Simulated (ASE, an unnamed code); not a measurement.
A thermal frame of KZnF3 (cubic perovskite), cell K8Zn8F24, started from the crystal [in the CHGNet run: it stayed crystalline; mean temperature 293 K (target 300 K); density 3.73 g/cm³, volume +8 % from the start crystal's], from MD with the machine-learned potential CHGNet 0.3.0 in ASE at 300 K. Level of theory: PBE (plane waves, PAW; the unnamed code).

```yaml
plane_wave_cutoff: 420 eV
k-points: Γ only
Fermi-Dirac width: 0.026 eV
spin: not polarised; no spin-orbit coupling
```

A check of the k-sampling: on the last frame of the same run a denser mesh moved the PBE forces by 0.006 eV/Å rms, the static pressure by 0.00 GPa and the free energy by 0 meV/atom.

```yaml
crystal:
  lattice:
    - [8.31392, 0.00000, 0.00000]
    - [0.00000, 8.31392, 0.00000]
    - [0.00000, 0.00000, 8.31392]
  atoms:
    - { symbol: K, position: [0.03138, 0.98204, 0.02525] }
    - { symbol: Zn, position: [0.28553, 0.23489, 0.30135] }
    - { symbol: F, position: [0.29966, 0.00227, 0.29557] }
    - { symbol: F, position: [0.02879, 0.24948, 0.30185] }
    - { symbol: F, position: [0.28312, 0.21012, 0.03699] }
    - { symbol: K, position: [0.03141, 0.99580, 0.54565] }
    - { symbol: Zn, position: [0.28745, 0.23951, 0.78418] }
    - { symbol: F, position: [0.27433, 0.96930, 0.74040] }
    - { symbol: F, position: [0.03990, 0.24314, 0.76860] }
    - { symbol: F, position: [0.27308, 0.26436, 0.53954] }
    - { symbol: K, position: [0.04744, 0.49012, 0.04268] }
    - { symbol: Zn, position: [0.27615, 0.73694, 0.29517] }
    - { symbol: F, position: [0.30200, 0.50004, 0.29087] }
    - { symbol: F, position: [0.03919, 0.75152, 0.24972] }
    - { symbol: F, position: [0.29023, 0.76618, 0.03467] }
    - { symbol: K, position: [0.02705, 0.48813, 0.53125] }
    - { symbol: Zn, position: [0.27565, 0.73074, 0.78729] }
    - { symbol: F, position: [0.29194, 0.47638, 0.78349] }
    - { symbol: F, position: [0.02371, 0.77446, 0.80528] }
    - { symbol: F, position: [0.28547, 0.70366, 0.53743] }
    - { symbol: K, position: [0.53536, 0.00425, 0.05730] }
    - { symbol: Zn, position: [0.78062, 0.22902, 0.29004] }
    - { symbol: F, position: [0.79896, 0.98926, 0.30774] }
    - { symbol: F, position: [0.53605, 0.26370, 0.26490] }
    - { symbol: F, position: [0.79908, 0.26521, 0.04530] }
    - { symbol: K, position: [0.53734, 0.98832, 0.54339] }
    - { symbol: Zn, position: [0.78733, 0.24907, 0.78242] }
    - { symbol: F, position: [0.77000, 0.00845, 0.77940] }
    - { symbol: F, position: [0.52780, 0.24327, 0.77309] }
    - { symbol: F, position: [0.77094, 0.23796, 0.52581] }
    - { symbol: K, position: [0.54171, 0.52431, 0.03135] }
    - { symbol: Zn, position: [0.77739, 0.73969, 0.29074] }
    - { symbol: F, position: [0.76234, 0.48816, 0.29102] }
    - { symbol: F, position: [0.54387, 0.75025, 0.30466] }
    - { symbol: F, position: [0.77967, 0.74461, 0.03491] }
    - { symbol: K, position: [0.54353, 0.49985, 0.54195] }
    - { symbol: Zn, position: [0.78679, 0.74729, 0.78526] }
    - { symbol: F, position: [0.80388, 0.49390, 0.78363] }
    - { symbol: F, position: [0.52648, 0.74996, 0.78785] }
    - { symbol: F, position: [0.81501, 0.73379, 0.54939] }
```

Task: Give the forces on atoms 9, 12, 15, 21, 25, 38 (eV/Å), the static pressure (no kinetic part), the Kohn-Sham gap at the supercell's Γ point.

Result: 
```json
[
 {"atom": "F9", "Fx Fy Fz": "-0.314 -0.110 0.271"},
 {"atom": "Zn12", "Fx Fy Fz": "0.390 0.389 -0.269"},
 {"atom": "F15", "Fx Fy Fz": "0.088 -0.386 0.083"},
 {"atom": "K21", "Fx Fy Fz": "-0.072 -0.063 -0.283"},
 {"atom": "F25", "Fx Fy Fz": "-0.064 -0.445 -0.520"},
 {"atom": "F38", "Fx Fy Fz": "-0.251 -0.094 0.033"}
]
```
static pressure (no kinetic part): -0.61 GPa
Kohn-Sham gap at the supercell's Γ point: 3.48 eV
